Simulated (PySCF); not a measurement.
Gas-phase reaction: 4 CH3Cl = CCl4 + 3 CH4

Method: PySCF energies plus ideal-gas RRHO corrections (1 bar). The comparison is the NASA 1993 polynomial table, which mixes measured and estimated data. † marks an energy on the PBE0/def2-TZVP geometry and frequencies; other levels use their own. 6-31G* has spherical d functions here. All species are closed-shell singlets. B3LYP is the form with VWN-RPA correlation.

Levels: a) PBE0/def2-QZVP†; b) r2SCAN/def2-TZVP†; c) HF/6-31G*; d) B3LYP/6-31G*.

Task: Order the levels by the distance of their ΔH°(298 K) from the table for this reaction, closest first.

Result: b (-2 kJ), a (+20 kJ), d (+42 kJ), c (+85 kJ)

The table gives 8 kJ. The order holds for this reaction alone, and for the 1993 entries, some of which have been revised since.
